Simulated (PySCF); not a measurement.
Gas-phase reaction: 3 CH₃CHO (ethanal) + 3 C₂H₆ = 2 C₃H₆ (propylene) + 3 CH₃OCH₃

Method: PySCF energies (xtb for GFN2) plus ideal-gas RRHO corrections (1 bar). 'Table' is the NASA 1993 thermochemical table (part measured, part estimated). † marks an energy on the PBE0/def2-TZVP geometry and frequencies; other levels use their own. All species are closed-shell singlets. B3LYP is the form with VWN-RPA correlation.

Levels: a) B3LYP/def2-TZVP†; b) GFN2-xTB; c) LDA/def2-TZVP†.

Problem. Order the levels by the distance of their ΔH°(298 K) from the table for this reaction, closest first.

Solution. a (+19 kJ), c (-44 kJ), b (-157 kJ)

The table gives 237 kJ. The order holds for this reaction alone, and for the 1993 entries, some of which have been revised since.
